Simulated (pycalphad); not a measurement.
## Effect of Sn content in Zr-Sn

All values are pycalphad results on the COST 507 light-alloy database (1999) (1 atm), not direct measurements. The database dates from 1999; later assessments differ in places, in temperatures and in the compounds included. Amounts are mole fractions of atoms. Kinetics are ignored, which matters at the lower temperatures.

```tsv
alloy	liquidus (K)	first solid	solidus (K)	phases at 800 K
Zr-12.39Sn (wt.%)	…	…	…	…
Zr-65Sn (wt.%)	1923	SN3ZR5	1433	SN2ZR 0.73, SN3ZR5 0.27
Zr-82.53Sn (wt.%)	1502	SN3ZR5	502	SN2ZR 0.62, LIQUID 0.38
```

Fill in the missing entries.


- Zr-12.39Sn (wt.%), liquidus (K): 1950
- Zr-12.39Sn (wt.%), first solid: BCC_A2
- Zr-12.39Sn (wt.%), solidus (K): 1922
- Zr-12.39Sn (wt.%), phases at 800 K: HCP_A3 0.52, SNZR4 0.48

Database names, with the compositions (at.%) that they take in these runs: SNZR4: Zr 80 Sn 20; SN3ZR5: Zr 62 Sn 38; SN2ZR: Sn 67 Zr 33. BCC_A2 is bcc; HCP_A3 is hcp.
